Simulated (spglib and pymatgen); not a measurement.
Space group Pnma (No. 62); a = 7.017 Å, b = 4.056 Å, c = 8.155 Å, α = 90.00°, β = 90.00°, γ = 90.00°

```tsv
atom	site	symmetry	x	y	z
Sm	4c	.m.	0.0385	0.2500	0.3141
Zn	4c	.m.	0.1356	0.2500	0.9375
Rh	4c	.m.	0.2417	0.7500	0.1215
```

**Question.** Which lines does a powder of this crystal give with Mo Kα radiation (λ = 0.71073 Å)?

**Answer.** Simulated powder pattern, Mo Kα, λ = 0.71073 Å (kinematic, ideal powder, no thermal factors, no anomalous dispersion; the 30 strongest lines at most, above 1 %, up to 2θ = 45°):

| 2θ (°) | d (Å) | I/Imax (%) | hkl |
|---|---|---|---|
| 12.65 | 3.225 | 8.1 | (111) |
| 15.35 | 2.661 | 60 | (112) |
| 15.36 | 2.659 | 15 | (202) |
| 15.39 | 2.653 | 24 | (210) |
| 16.12 | 2.535 | 29 | (103) |
| 16.19 | 2.523 | 100 | (211) |
| 18.11 | 2.258 | 37 | (013) |
| 18.19 | 2.248 | 11 | (301) |
| 19.03 | 2.150 | 25 | (113) |
| 20.18 | 2.029 | 29 | (302) |
| 20.18 | 2.028 | 37 | (020) |
| 20.82 | 1.966 | 6.7 | (311) |
| 23.26 | 1.763 | 14 | (114)+(204) |
| 25.46 | 1.613 | 7.7 | (222) |
| 25.50 | 1.610 | 5.8 | (410) |
| 25.85 | 1.589 | 8.1 | (105) |
| 25.94 | 1.584 | 15 | (123) |
| 27.30 | 1.506 | 7.0 | (321) |
| 28.63 | 1.437 | 15 | (314) |
| 28.69 | 1.434 | 20 | (322) |
| 29.64 | 1.390 | 5.8 | (215) |
| 31.50 | 1.309 | 13 | (511) |
| 32.48 | 1.271 | 12 | (315) |
| 32.56 | 1.268 | 7.5 | (116)+(206) |
| 32.70 | 1.262 | 6.7 | (132) |
| 32.72 | 1.262 | 6.1 | (422)+(230) |
| 33.02 | 1.251 | 7.6 | (125) |
| 33.12 | 1.247 | 12 | (231) |
| 34.69 | 1.192 | 8.3 | (513) |
| 41.45 | 1.004 | 6.6 | (524) |

Coordinates from mp-13376 of the Materials Project (computed, not measured). By spglib and pymatgen, symprec 0.01 Å.
